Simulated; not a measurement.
Some atoms of an NVE trajectory of MgSe (rock salt), cell Mg32Se32, with the crystal as the starting point [in the run: it stayed crystalline; mean temperature 794 K (target 780 K); density 3.85 g/cm³, volume +9 % from the start crystal's]; time step 2.0 fs, velocity Verlet. Calculation: PBE, large-core Se (plane waves, PAW). On the run's last frame a denser k-mesh moved the forces by 0.035 eV/Å rms, the static pressure by -0.25 GPa and the free energy by -23 meV/atom, which is about how far such values are converged.

```csv
atom,mass (u),x y z (Å),v (Å/fs),F (eV/Å)
Se7,78.971,-0.12668 0.33797 3.09607,-0.001037 0.005249 -0.005964,0.2707 -0.1548 -0.1799
Se22,78.971,2.76054 8.62326 2.79666,0.002839 0.001728 0.006599,-0.0219 0.3017 -0.1930
Mg36,24.305,8.41883 2.93338 0.06417,-0.003016 -0.008580 -0.006084,-0.2776 -0.4417 0.2337
Se37,78.971,8.43989 0.02549 0.37919,0.001345 -0.002597 0.000074,0.3365 0.8808 -0.1092
Se56,78.971,5.95276 8.69763 0.21138,0.000461 0.002056 0.000161,-1.3189 -0.6184 0.0333
Se63,78.971,5.77287 6.07404 8.41032,0.001242 0.002242 -0.004135,-0.3626 -0.3300 0.3913
```

Task: Give their positions one step later.

Result: x' = x + vΔt + FΔt²/(2m), with 1 eV/(Å·u) = 0.0096485 Å/fs².
```csv
atom,x' y' z' (Å)
Se7,-0.12869 0.34843 3.08410
Se22,2.76621 8.62679 2.80981
Mg36,8.41258 2.91587 0.05218
Se37,8.44266 0.02051 0.37931
Se56,5.95336 8.70159 0.21171
Se63,5.77527 6.07845 8.40215
```
